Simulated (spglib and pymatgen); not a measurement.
Space group Pm-3m (No. 221); a = b = c = 5.220 Å, α = β = γ = 90.00°

```json
[
 {"atom": "La", "site": "3d", "symmetry": "4/mm.m", "x": "0.0000", "y": "0.0000", "z": "0.5000"},
 {"atom": "Sn", "site": "1b", "symmetry": "m-3m", "x": "0.5000", "y": "0.5000", "z": "0.5000"},
 {"atom": "C", "site": "1a", "symmetry": "m-3m", "x": "0.0000", "y": "0.0000", "z": "0.0000"}
]
```

Task: Generate every atomic position in the conventional cell.

Result: 5 atoms, in fractional coordinates:

```tsv
atom	x	y	z
La	0.0000	0.0000	0.5000
La	0.0000	0.5000	0.0000
La	0.5000	0.0000	0.0000
Sn	0.5000	0.5000	0.5000
C	0.0000	0.0000	0.0000
```

Structure: Materials Project mp-1206443, relaxed with DFT. Analysis: spglib and pymatgen, 0.01 Å.
